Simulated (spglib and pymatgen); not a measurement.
**TaO$_{2}$ structure problem**

```
CELL_PARAMETERS angstrom
      5.00715     0.00000     0.00000
      0.00000     5.00715     0.00000
      0.00000     0.00000     2.87610
ATOMIC_POSITIONS crystal
  Ta 0.00000 0.00000 0.50000
  Ta 0.50000 0.50000 0.00000
  O  0.71472 0.28528 0.50000
  O  0.28528 0.71472 0.50000
  O  0.21472 0.21472 0.00000
  O  0.78528 0.78528 0.00000
```

Problem. Give the reciprocal lattice vectors (with 2π) and the volume of the Brillouin zone.

Solution. rows in 1/Å:
```
1.2548  0.0000  0.0000
0.0000  1.2548  0.0000
0.0000  0.0000  2.1846
```

Zone volume 3.440 Å⁻³.

Problem. Reduce the Γ-centred 6×6×8 Monkhorst–Pack mesh by symmetry and time reversal: how many points are left?

Solution. 50 of 288.

Coordinates from mp-20994 of the Materials Project (computed, not measured). By spglib and pymatgen, symprec 0.01 Å.
